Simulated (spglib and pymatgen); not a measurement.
## CsCdCl$_{3}$ structure problem

Space group P6₃/mmc (No. 194); a = 7.466 Å, b = 7.466 Å, c = 18.575 Å, α = 90.00°, β = 90.00°, γ = 120.00°

```json
[
 {"atom": "Cs", "site": "4f", "symmetry": "3m.", "x": "0.3333", "y": "0.6667", "z": "0.0879"},
 {"atom": "Cs", "site": "2b", "symmetry": "-6m2", "x": "0.0000", "y": "0.0000", "z": "0.2500"},
 {"atom": "Cd", "site": "4f", "symmetry": "3m.", "x": "0.6667", "y": "0.3333", "z": "0.1603"},
 {"atom": "Cd", "site": "2a", "symmetry": "-3m.", "x": "0.0000", "y": "0.0000", "z": "0.0000"},
 {"atom": "Cl", "site": "12k", "symmetry": ".m.", "x": "0.3312", "y": "0.1656", "z": "0.0819"},
 {"atom": "Cl", "site": "6h", "symmetry": "mm2", "x": "0.5066", "y": "0.0131", "z": "0.2500"}
]
```

Primitive lattice vectors (Å):
```
 7.4665   0.0000   0.0000
-3.7332   6.4661   0.0000
 0.0000   0.0000  18.5753
```

### Question
Give the reciprocal lattice vectors (with 2π) and the volume of the Brillouin zone.

### Answer
rows in 1/Å:
```
0.8415  0.4859  0.0000
0.0000  0.9717  0.0000
0.0000  0.0000  0.3383
```

Zone volume 0.2766 Å⁻³.

### Question
How many irreducible k-points remain of a Γ-centred 4×4×2 mesh, with time reversal?

### Answer
8 of 32.

Structure: Materials Project mp-619015, relaxed with DFT. (spglib and pymatgen; tolerance 0.01 Å.)
